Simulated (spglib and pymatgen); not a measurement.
## CeIn₄Pd in Cmcm

Space group Cmcm (No. 63); a = 4.6173 Å, b = 17.1198 Å, c = 7.3465 Å, α = 90.00°, β = 90.00°, γ = 90.00°

```json
[
 {"atom": "Ce", "site": "4c", "symmetry": "m2m", "x": "0.0000", "y": "0.3823", "z": "0.2500"},
 {"atom": "In", "site": "4a", "symmetry": "2/m..", "x": "0.0000", "y": "0.0000", "z": "0.0000"},
 {"atom": "In", "site": "8f", "symmetry": "m..", "x": "0.0000", "y": "0.1826", "z": "0.0464"},
 {"atom": "In", "site": "4c", "symmetry": "m2m", "x": "0.0000", "y": "0.5681", "z": "0.2500"},
 {"atom": "Pd", "site": "4c", "symmetry": "m2m", "x": "0.0000", "y": "0.7245", "z": "0.2500"}
]
```

**Question.** Do the factor-group analysis of the Γ-point phonons.

**Answer.** Point group mmm, 12 atoms in the primitive cell, 36 modes. Γ = 5Ag + 4B1g + B2g + 5B3g + 2Au + 7B1u + 7B2u + 5B3u. Acoustic: B1u + B2u + B3u. IR active: 6B1u + 6B2u + 4B3u. Raman active: 5Ag + 4B1g + B2g + 5B3g. Silent: 2Au. (Labels as in phonopy's character tables, standard setting.)

Coordinates from mp-642458 of the Materials Project (computed, not measured). Worked out with spglib and pymatgen to 0.01 Å.
